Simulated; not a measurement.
# Void in Rb2H4Pd (98 atoms): a short ab initio trajectory

Aim: follow void in Rb2H4Pd (98 atoms) for a short time with forces from DFT, then look at structure and electrons in the last frame.

Program: an electronic-structure code. Level of theory: Kohn-Sham DFT, PBE, PAW (set soft_2), plane waves. Results are calculated unless marked as measured.

### 1. Set-up

The cell holds 98 atoms: 28 Rb, 56 H and 14 Pd. Cell: a = 11.654 Å, b = 11.654 Å, c = 16.990 Å, α = 90.0°, β = 90.0°, γ = 90.0°. It derives from Rb2H4Pd (P4_2/mnm, COD entry), repeated 2×2×2. P4_2/mnm (COD entry) Rb2H4Pd (cell 5.827, 5.827, 8.495, 90, 90, 90), 2 x 2 x 2 conventional cells, the 4 Rb, 8 H, 2 Pd nearest the centre removed; not relaxed, displaced by a Gaussian of 0.02 Å. Nearest the centre at fractional (0.520, 0.540, 0.507): Rb44 at 3.77 Å, Rb31 at 3.90 Å, Rb68 at 3.92 Å, Rb55 at 4.05 Å, H73 at 4.69 Å, H48 at 4.74 Å, H37 at 4.81 Å, H74 at 4.92 Å.

Before any run, some limits are plain. Sampling is at Γ alone, for a cell whose shortest periodic width is 12 Å.

### 2. Single point at the start

The forces at the start show how far the geometry lies from a minimum of this functional.

input.yaml reads:

```yaml
crystal:
  lattice:
    - [11.654, 0.0, 0.0]
    - [0.0, 11.654, 0.0]
    - [0.0, 0.0, 16.99]
  atoms:
    - { symbol: Rb, position: [0.00128, 0.24726, 0.12611] }
    - { symbol: Rb, position: [0.00134, 0.25298, 0.37446] }
    - { symbol: Rb, position: [0.25251, 0.99611, 0.12547] }
    - { symbol: Rb, position: [0.24849, 0.00196, 0.37463], spin: 0.6 }
    [... 88 atom lines left out ...]
    - { symbol: H, position: [0.8997, 0.89867, 0.499] }
    - { symbol: H, position: [0.64898, 0.85328, 0.75167] }
    - { symbol: H, position: [0.85066, 0.64491, 0.75033] }
    - { symbol: H, position: [0.75148, 0.74909, 0.84977] }
    - { symbol: H, position: [0.50194, 0.50171, 0.90102] }
    - { symbol: Pd, position: [0.75148, 0.75101, 0.75007], spin: 0.6 }
magnetization:
  spin_polarized: true
kpoints:
  mp_grid: { grid: [1, 1, 1] }
hamiltonian:
  xc: pbe
scf:
  occupations: { method: fermi_dirac, width: 0.025 }
  lower_state_search: "off"
output:
  forces: true
```

On the command line:

```sh
$ dft run input.yaml --threads 4 --pin off --max-ram 8192MiB --backend cpu --events-out ev --progress --plain --runs-dir out
```

It took 96 s on 4 threads of Arm Neoverse V2, shared host; peak memory 4.5 GiB; 6.3 min of CPU time.

The program notes that starting moments were not kept.

The run gave:

* free energy: -190011.0047 eV
* free energy per atom: -1938.8878 eV/atom
* SCF cycles: 30
* r.m.s. force component: 0.3101 eV/Å
* longest force: 1.612 eV/Å
* Fermi energy: 3.075 eV
* absolute moment: 2.409 μB

The r.m.s. force component of 0.31 eV/Å sets the starting point.

Neighbours are counted within 3.43 Å (H-Rb), 2.12 Å (H-Pd).

Length of the force by element and coordination:

```
element  coordination  atoms  mean length of the force (eV/Å)  spread   least   most
      H           all     56                            0.379   0.282  0.0517   1.61
      H             3      3                            0.354  0.0809   0.288  0.468
      H             4     14                            0.338   0.136   0.104  0.569
      H             5     39                            0.396   0.325  0.0517   1.61
     Pd           all     14                            0.905   0.383   0.272   1.58
     Pd             3      3                             1.40   0.181    1.16   1.58
     Pd             4     11                            0.769   0.303   0.272   1.30
     Rb           all     28                            0.249   0.133  0.0334  0.532
     Rb             5      1                            0.293       0   0.293  0.293
     Rb             6      5                            0.393   0.110   0.262  0.532
     Rb             7      4                            0.343  0.0603   0.241  0.392
     Rb             8     18                            0.185   0.107  0.0334  0.361
```

### 3. Dynamics started at 300 K

A Nosé–Hoover thermostat steers the temperature while disturbing the dynamics little. The time step is 0.5 fs, short enough for the stretching of bonds to hydrogen.

input.yaml, as its differences from that of step 2:

```diff
@@ -18 +18,8 @@
   forces: true
+md:
+  timestep: 0.5
+  n_steps: 28
+  ensemble: nvt_nose_hoover
+  temperature: 300
+  initial_velocities: maxwell_boltzmann
+  seed: 5420
```

It took 22 min on 4 threads; peak memory 4.6 GiB.

The program notes that it switched symmetry off.

The trajectory, sampled:

```
time (fs)  T (K)  potential (meV/atom)  conserved (meV/atom)
      0.0    300                   0.0                  0.00
      1.0    296                   0.5                  0.00
      2.0    289                   1.3                  0.01
      3.0    282                   2.3                  0.01
      3.5    279                   2.7                  0.01
      4.5    272                   3.6                  0.00
      5.5    264                   4.6                  0.00
      6.5    256                   5.6                  0.00
      7.5    249                   6.6                  0.01
      8.5    245                   7.1                  0.01
      9.5    246                   7.0                  0.01
     10.5    249                   6.6                  0.00
     11.0    250                   6.4                 -0.01
     12.0    248                   6.7                 -0.01
     13.0    241                   7.6                  0.00
     14.0    234                   8.6                  0.01
```

Mean square displacement from the first frame to the last: Rb 0.0017 Å², H 0.056 Å², Pd 0.0015 Å².

Table of mean square displacement by time lag:

```
time lag (fs)   H (Å²)  Pd (Å²)  Rb (Å²)
         0.50   1.4e-4   2.4e-6   2.4e-6
         1.00   5.4e-4   9.7e-6   9.6e-6
         1.50  0.00121   2.2e-5   2.2e-5
         2.00  0.00213   3.9e-5   3.9e-5
         2.50  0.00329   6.1e-5   6.1e-5
         3.00  0.00467   8.9e-5   8.8e-5
         3.50  0.00625   1.2e-4   1.2e-4
         4.00  0.00801   1.6e-4   1.6e-4
         4.50  0.00993   2.0e-4   2.0e-4
         5.00   0.0120   2.5e-4   2.5e-4
         5.50   0.0141   3.0e-4   3.0e-4
         6.00   0.0164   3.6e-4   3.5e-4
         6.50   0.0187   4.2e-4   4.2e-4
         7.00   0.0211   4.9e-4   4.8e-4
```

The drift taken off is the plain mean over atoms, not the centre of mass, so with hydrogen in the cell the heavy atoms' values at short lags are too large.

Over the second half of 14 fs the temperature averages 245 K with swings of 5 K r.m.s. The conserved energy stays within 0.01 meV/atom. From first frame to last H has the largest mean square displacement, 0.056 Å² at the end; the farthest move is 0.50 Å. The mean temperature of 245 K lies well off the 300 K of the input, so the thermostat hasn't yet brought the run to equilibrium. The run spans 0.01 ps, too short for its means to be equilibrium values.

### 4. Local order late in the run

The g(r) is a mean over the second half; what follows it is taken at the last frame.

Bonds before and after, by the cutoffs listed below:

```
pair  bonds before  bonds after  mean before (Å)  mean after (Å)  spread before (Å)  spread after (Å)
H-Rb           207          207            2.968           2.971              0.035             0.150
H-Pd            53           53            1.675           1.655              0.033             0.051
```

Density 2.83 g/cm³, 23.55 Å³ an atom.

Mean of 16 frames. g(r), total and by pair (bins of 0.2 Å):

```
r (Å)  total   H-H  H-Rb   H-Pd  Rb-Rb  Rb-Pd  Pd-Pd
 1.40   0.11  0.00  0.00   0.67   0.00   0.00   0.00
 1.60   3.05  0.00  0.00  18.70   0.00   0.00   0.00
 1.80   0.58  0.02  0.00   3.53   0.00   0.00   0.00
 2.00   0.14  0.41  0.00   0.00   0.00   0.00   0.00
 2.20   0.66  2.02  0.00   0.00   0.00   0.00   0.00
 2.40   0.89  2.71  0.02   0.00   0.00   0.00   0.00
 2.60   0.25  0.42  0.34   0.00   0.00   0.00   0.00
 2.80   1.34  0.07  4.04   0.00   0.00   0.00   0.00
 3.00   2.47  0.00  7.55   0.00   0.00   0.00   0.00
 3.20   0.78  0.65  1.73   0.00   0.00   0.00   0.00
 3.40   0.45  1.27  0.10   0.00   0.00   0.00   0.00
 3.60   1.88  1.13  0.00   0.00   0.00  18.40   0.00
 3.80   0.23  0.71  0.00   0.00   0.00   0.00   0.00
 4.00   0.35  0.56  0.00   0.00   1.99   0.00   0.00
 4.20   1.02  1.14  0.00   0.00   8.02   0.00   0.00
 4.40   0.23  0.51  0.09   0.10   0.28   0.00   0.00
 4.60   0.67  0.17  1.46   0.84   0.00   0.00   0.00
 4.80   2.22  0.86  3.33   5.21   0.00   0.00   0.00
 5.00   1.43  2.34  0.30   3.46   0.00   0.00   0.00
 5.20   1.06  2.79  0.31   0.31   0.00   0.00   0.00
 5.40   1.00  1.17  1.88   0.03   0.00   0.00   0.00
 5.60   0.68  0.56  1.49   0.03   0.00   0.00   0.00
 5.80   1.24  1.50  0.15   0.45   4.91   0.00  11.15
 6.00   1.39  1.15  0.02   2.56   4.95   0.00   8.88
 6.20   0.70  0.61  0.19   2.71   0.00   0.00   0.00
 6.40   0.83  0.82  1.48   0.49   0.00   0.00   0.00
 6.60   1.11  0.60  2.52   0.56   0.00   0.00   0.00
 6.80   1.33  0.66  0.91   0.58   0.00   8.80   0.00
```

Bonds by pair of elements; cutoffs follow the first minimum of g(r), held within bounds set by covalent radii, and pairs that aren't listed don't count as bonded:

```
pair A-B  cutoff (Å)  bonds  mean length (Å)  spread (Å)  shortest (Å)  B about A  A about B
    H-Rb        3.64    207             2.97        0.15          2.46       3.70       7.39
    H-Pd        2.17     53             1.66       0.051          1.55      0.946       3.79
```

How many atoms have how many bonded neighbours:

```
element  mean  3   4   5  6  7   8
      H  4.64  3  14  39  0  0   0
     Pd  3.79  3  11   0  0  0   0
     Rb  7.39  0   0   1  5  4  18
```

Bond angles, per cent of each kind in bins of 5°:

```
angle (°)  H-Rb-H  Rb-H-Rb  Pd-H-Rb  H-Pd-H
    40–45     4.5      0.0      0.0     0.0
    45–50     8.9      0.0      0.0     0.0
    50–55     1.0      0.0      0.0     0.0
    55–60     0.0      0.0      0.0     0.0
    60–65     0.0      0.0      0.0     0.0
    65–70     1.0      0.0      0.0     0.0
    70–75     7.1      0.0      0.0     0.0
    75–80     5.2      0.7      0.0     4.0
    80–85     2.7     11.5      1.0     2.7
    85–90     7.4     30.4      5.1    29.3
    90–95     9.4     19.2     19.8    24.0
   95–100     1.9      3.9     36.5     4.0
  100–105     0.4      1.1     27.9     1.3
  105–110     0.0      0.0      7.1     0.0
  110–115     4.0      0.0      1.5     1.3
  115–120    21.7      0.0      1.0     0.0
  120–125    15.9      0.0      0.0     0.0
  125–130     1.5      0.0      0.0     0.0
  130–135     0.1      0.0      0.0     0.0
  135–140     0.0      0.0      0.0     0.0
  140–145     0.0      0.0      0.0     0.0
  145–150     0.0      0.0      0.0     0.0
  150–155     0.1      1.4      0.0     0.0
  155–160     2.2      9.4      0.0     0.0
  160–165     3.9     15.0      0.0     0.0
  165–170     0.6      7.0      0.0     5.3
  170–175     0.0      0.4      0.0    13.3
  175–180     0.0      0.0      0.0    14.7
```

Bond angles (no mean is given where the spread exceeds 20°):

```
  angle  count  mean (°)  spread (°)
 H-Rb-H    673         -           -
Rb-H-Rb    286         -           -
Pd-H-Rb    197      98.4         5.6
 H-Pd-H     75         -           -
```

First main peaks of g(r), for some of the pairs, lie near 2.32 Å (H-H), 2.97 Å (H-Rb), 1.65 Å (H-Pd), 4.16 Å (Rb-Rb) and 3.60 Å (Rb-Pd). Counting bonds as in the table, 70 % of H atoms have 5, 79 % of Pd atoms have 4 and 64 % of Rb atoms have 8 bonded neighbours.

### 5. Single point at the last frame

The last frame is solved once more, with the analyses that the dynamics left out.

input.yaml reads:

```yaml
crystal:
  lattice:
    - [11.654, 0.0, 0.0]
    - [0.0, 11.654, 0.0]
    - [0.0, 0.0, 16.99]
  atoms:
    - { symbol: Rb, position: [0.00193, 0.2475, 0.12862] }
    - { symbol: Rb, position: [0.00473, 0.25179, 0.37305] }
    - { symbol: Rb, position: [0.25152, 0.99699, 0.12478] }
    - { symbol: Rb, position: [0.2462, 0.99882, 0.37123], spin: 0.6 }
    [... 88 atom lines left out ...]
    - { symbol: H, position: [0.90155, 0.91266, 0.49586] }
    - { symbol: H, position: [0.66256, 0.85179, 0.7574] }
    - { symbol: H, position: [0.84818, 0.63916, 0.7501] }
    - { symbol: H, position: [0.74066, 0.73521, 0.84785] }
    - { symbol: H, position: [0.5145, 0.50828, 0.90162] }
    - { symbol: Pd, position: [0.75403, 0.74836, 0.75041], spin: 0.6 }
magnetization:
  spin_polarized: true
kpoints:
  mp_grid: { grid: [1, 1, 1] }
hamiltonian:
  xc: pbe
scf:
  occupations: { method: fermi_dirac, width: 0.025 }
  lower_state_search: "off"
output:
  forces: true
  stress: true
  populations: true
  dos:
    method: { smearing: { sigma: 0.15 } }
    de: 0.1
    projected: { site_lists: { H: [H], Pd: [Pd], Rb: [Rb] } }
  eigenvalues: true
  write_density: true
  write_potential: true
  volumetric_format: npy
```

Wall time 2 min (4 threads); peak memory 4.6 GiB.

The program notes that the exchange-correlation potential is rough where the density is thin.

Numbers from this run:

```yaml
free_energy: -190010.1655 eV
free_energy_per_atom: -1938.8792 eV/atom
scf_cycles: 33
pressure: 0.7315 GPa
r_m_s_force_component: 0.3441 eV/Å
longest_force: 1.5 eV/Å
fermi_energy: 3.235 eV
levels_partly_filled_by_over_2_per_cent: 2
absolute_moment: 2.077 μB
spilling_of_the_projection: 0.006005
```

Neighbours are counted within 3.64 Å (H-Rb), 2.17 Å (H-Pd), the cutoffs taken from the dynamics.

Length of the force by element and coordination:

```
element  coordination  atoms  mean length of the force (eV/Å)  spread   least   most
      H           all     56                            0.518   0.265  0.0695   1.23
      H             3      3                            0.420   0.130   0.235  0.515
      H             4     14                            0.488   0.277  0.0695   1.01
      H             5     39                            0.537   0.266   0.104   1.23
     Pd           all     14                            0.884   0.402   0.296   1.50
     Pd             3      3                             1.04   0.332   0.745   1.50
     Pd             4     11                            0.843   0.409   0.296   1.48
     Rb           all     28                            0.278   0.129  0.0311  0.545
     Rb             5      1                            0.350       0   0.350  0.350
     Rb             6      5                            0.385  0.0887     0.3  0.542
     Rb             7      4                            0.298  0.0963   0.174  0.435
     Rb             8     18                            0.239   0.130  0.0311  0.545
```

Löwdin charges by element and coordination (they lack the spilled electrons, 0.034 e an atom on average):

```
element  coordination  atoms  mean charge (e)  spread   least    most
      H           all     56           -0.445  0.0482  -0.556  -0.281
      H             3      3           -0.422  0.0649  -0.512  -0.361
      H             4     14           -0.452  0.0473  -0.556  -0.331
      H             5     39           -0.444  0.0464  -0.507  -0.281
     Pd           all     14            0.666   0.009   0.646   0.682
     Pd             3      3            0.665  0.0151   0.646   0.682
     Pd             4     11            0.667  0.0064   0.655   0.677
     Rb           all     28            0.676  0.0216   0.612   0.712
     Rb             5      1            0.666       0   0.666   0.666
     Rb             6      5            0.674  0.0434   0.612   0.712
     Rb             7      4            0.676  0.0186   0.649   0.695
     Rb             8     18            0.677   0.011   0.649   0.692
```

Magnetic moments by element and coordination:

```
element  coordination  atoms  mean moment (μB)  spread    least    most
      H           all     56           -0.0078  0.0486   -0.263  0.0419
      H             3      3           -0.0937   0.112   -0.251  3.0e-4
      H             4     14           -0.0182   0.068   -0.263   0.003
      H             5     39            0.0026   0.008  -7.0e-4  0.0419
     Pd           all     14              0.01  0.0209  -4.0e-4  0.0737
     Pd             3      3            0.0459  0.0196   0.0316  0.0737
     Pd             4     11            2.0e-4  4.0e-4  -4.0e-4  0.0011
     Rb           all     28            3.0e-4  0.0027  -0.0085  0.0059
     Rb             5      1            0.0046       0   0.0046  0.0046
     Rb             6      5           -7.0e-4   0.005  -0.0085  0.0059
     Rb             7      4           -0.0013   0.002  -0.0043  0.0011
     Rb             8     18            8.0e-4   0.001        0  0.0031
```

States in the cell by windows of 1 eV, zero at the Fermi level; the larger projections on atomic orbitals stand beside the total:

```
from (eV)  to (eV)  total up  total down  Pd d   H s  Rb s   Rb p
      -18      -13       0.0         0.0   0.0   0.0   0.0    0.0
      -13      -12       0.9         0.9   0.0   0.0   0.0    1.8
      -12      -11      61.2        61.2   0.2   1.4   0.5  120.3
      -11      -10      21.8        21.9   0.1   0.3   0.1   43.2
      -10       -6       0.0         0.0   0.0   0.0   0.0    0.0
       -6       -5      21.1        20.5  19.0  19.1   1.8    0.7
       -5       -4       6.9         7.5   6.4   6.9   0.4    0.3
       -4       -3       2.3         2.6   2.6   2.0   0.3    0.1
       -3       -2      47.4        47.2  60.7  28.5   3.7    0.7
       -2       -1      31.8        31.6  40.7  18.4   2.3    0.5
       -1        0       2.1         2.5   0.9   2.9   0.4    0.0
        0        1       3.3         3.0   1.2   3.2   0.9    0.0
        1        2       5.6         5.5   0.7   2.3   4.8    0.1
        2        3      17.8        17.8   2.7   8.9   8.3    0.1
        3        4      12.9        12.8   1.0   3.4   4.2    0.0
        4        5      25.7        25.9   0.5   2.1   6.9    0.0
```

The stored curve holds about 392 of the 560 electrons; the rest, give or take the few that broadening carries across the Fermi level, lie in deeper levels below its range.

The levels nearest the highest filled one (over half full), pooled over k-points and spins:

```
level less the highest filled one (eV)  occupation
                                 -1.05           1
                                 -1.05           1
                                -0.732           1
                                -0.327           1
                                -0.224           1
                                     0       0.838
                                0.0824       0.161
                                 0.260           0
                                 0.264           0
                                 0.329           0
                                 0.596           0
                                 0.784           0
```

Mean Löwdin charges: H -0.44, Pd +0.67, Rb +0.68 e (they miss 0.60 % of the electrons, so they add up to more than the cell's charge). The cell holds a total moment of -2.9e-4 μB. Within 0.4 eV of the Fermi level the largest share is H s (64 % of the projected weight).

### 6. Summary of results

| Property | Result |
| --- | --- |
| mean temperature, second half | 245.5 K |
| temperature swing, second half | 4.75 K |
| slope of the conserved energy against time, by least squares | -0.1301 meV/atom/ps |
| free energy per atom | -1938.8792 eV/atom |
| density | 2.835 g/cm³ |
| pressure | 0.7315 GPa |
| r.m.s. force component | 0.3441 eV/Å |
| wall time of the 3 DFT runs | 26 min |

**Reading.** Over the second half of 14 fs the temperature averages 245 K with swings of 5 K r.m.s. The conserved energy stays within 0.01 meV/atom. The mean temperature of 245 K lies well off the 300 K of the input, so the thermostat hasn't yet brought the run to equilibrium. The run spans 0.01 ps, too short for its means to be equilibrium values. Counting bonds as in the table, 70 % of H atoms have 5, 79 % of Pd atoms have 4 and 64 % of Rb atoms have 8 bonded neighbours. 2 levels are partly filled, by over 2 % (at Γ alone): at this level the cell shows no clear gap. The cell holds a total moment of -2.9e-4 μB.

Caveats: In the spin-polarised runs the search for a state of lower energy was switched off. The run was spin polarised, started with 13 parallel moments, ending at 0.0 μB in the cell; that starting order needn't be the real material's, and it bears on forces, charges and levels. The pressure of a single frame lacks the kinetic term, about 0.14 GPa here.

[Logs are printed without paths, hosts, clocks, repeated set-up lines and the standing remarks that a program may print on its own settings, such as how far it seeks lower states.]

[Hosts, paths, dates, database ids (printed as entryN), source tags and the programs' standing remarks are cut or masked in the printed files.]
